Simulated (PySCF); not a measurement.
One ligand Y is varied and pulled off as a radical: Zn(NH2)1–Y. Gas-phase values, no solvent. One relaxed conformer stands for each flexible species; it need not be the lowest. Multiplicities are imposed; where one is given, others were not computed. Strings in code marks are SMILES.

Quantity: electronic energy of homolysis of the metal–ligand bond (relaxed doublet parts, no counterpoise, zero-point or spin–orbit term), in kcal/mol.

Level 1: B3LYP/6-31G* (LANL2DZ on Zn) // TPSS-D3(BJ)/def2-SVP (PySCF)
Level 2: BP86/6-31G* (LANL2DZ on Zn) // TPSS-D3(BJ)/def2-SVP (PySCF)
Level 3: M06-2X/6-31G* (LANL2DZ on Zn) // TPSS-D3(BJ)/def2-SVP (PySCF)
Level 4: PBE/6-31G* (LANL2DZ on Zn) // TPSS-D3(BJ)/def2-SVP (PySCF)

| species | level 1 | level 2 | level 3 | level 4 |
|---|---|---|---|---|
| F: [Zn(NH2)(F)] | 115.0 | 118.5 | [?] | 120.1 |
| Br: [Zn(NH2)(Br)] | 86.1 | 87.5 | [?] | 88.8 |
| Cl: [Zn(NH2)(Cl)] | [?] | 94.9 | 98.7 | 96.4 |

Problem. What belongs in the gaps?

Solution. 
- F: [Zn(NH2)(F)], level 3: 114.7
- Br: [Zn(NH2)(Br)], level 3: 87.9
- Cl: [Zn(NH2)(Cl)], level 1: 93.4
